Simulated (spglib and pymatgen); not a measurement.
Simulated powder pattern, Cu Kα, λ = 1.54184 Å (kinematic, ideal powder, no thermal factors, no anomalous dispersion; the 14 strongest lines at most, above 1 %, up to 2θ = 90°):

```tsv
2θ (°)	I/Imax (%)
11.86	5.2
32.70	33
36.12	17
38.98	100
43.48	43
48.84	7.4
57.76	17
63.17	13
67.43	11
70.81	13
72.97	6.0
74.98	7.5
76.78	26
83.71	6.0
```

Problem. To which candidate does the pattern belong?
(A) CeZn3Pd2, P6/mmm (No. 191), a = b = 5.3090 Å, c = 4.3190 Å, α = β = 90.00°, γ = 120.00°
(B) CeAl2Pd5, I4/mmm (No. 139), a = b = 4.1631 Å, c = 14.9187 Å, α = β = γ = 90.00°
(C) CeAl6Pd, P4/mmm (No. 123), a = b = 4.2869 Å, c = 8.3319 Å, α = β = γ = 90.00°
(D) CePd2Pt, P4/mmm (No. 123), a = b = 4.1402 Å, c = 4.1525 Å, α = β = γ = 90.00°

Solution. B, CeAl2Pd5, I4/mmm (No. 139), a = b = 4.1631 Å, c = 14.9187 Å, α = β = γ = 90.00°

Other candidates: CePd2Pt, DFT-relaxed, Materials Project mp-1226474; CeAl6Pd, DFT-relaxed, Materials Project mp-1213784; CeZn3Pd2, DFT-relaxed, Materials Project mp-13118.

Coordinates from mp-1025445 of the Materials Project (computed, not measured). Analysis: spglib and pymatgen, 0.01 Å.
